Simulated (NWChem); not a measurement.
|  | SMILES | formula | geometry optimised at |
|---|---|---|---|
| A | C1=[N][GeH2][SiH2]O1 | CH5GeNOSi | PBE0/def2-SVP |
| B | [SiH2]([GeH3])N=C=O | CH5GeNOSi | PBE0/def2-SVP |
| C | O1[C](=N[SiH2]1)[GeH3] | CH5GeNOSi | PBE0/def2-SVP |
| D | N#C[O][GeH2][SiH3] | CH5GeNOSi | PBE0/def2-SVP |

Q: Rank by dipole moment, lowest first, as NWChem gives it at PBE0/def2-TZVP. Flexible species stand in one conformer each, which need not be the lowest.

A: C (0.99 D), A (1.76 D), B (2.19 D), D (5.34 D)
